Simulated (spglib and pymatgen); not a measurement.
Ho$_{2}$CuGe$_{6}$: orthorhombic, a = 4.0852 Å, b = 4.0596 Å, c = 21.4387 Å, α = 90.00°, β = 90.00°, γ = 90.00°.

Compute d for (-1 1 3) and (313) and their interplanar angle.

d(-1 1 3) = 2.671 Å, d(313) = 1.270 Å, angle between normals 109.7°; both lie in the zone [0 3 -1].

Compute d for (013) and (-1 3 1) and their interplanar angle.

d(013) = 3.530 Å, d(-1 3 1) = 1.282 Å, angle between normals 31.4°; both lie in the zone [-8 -3 1].

Compute d for (221) and (0 -2 3) and their interplanar angle.

d(221) = 1.437 Å, d(0 -2 3) = 1.953 Å, angle between normals 131.5°; both lie in the zone [4 -3 -2].

Coordinates from mp-1101077 of the Materials Project (computed, not measured). By spglib and pymatgen, symprec 0.01 Å.
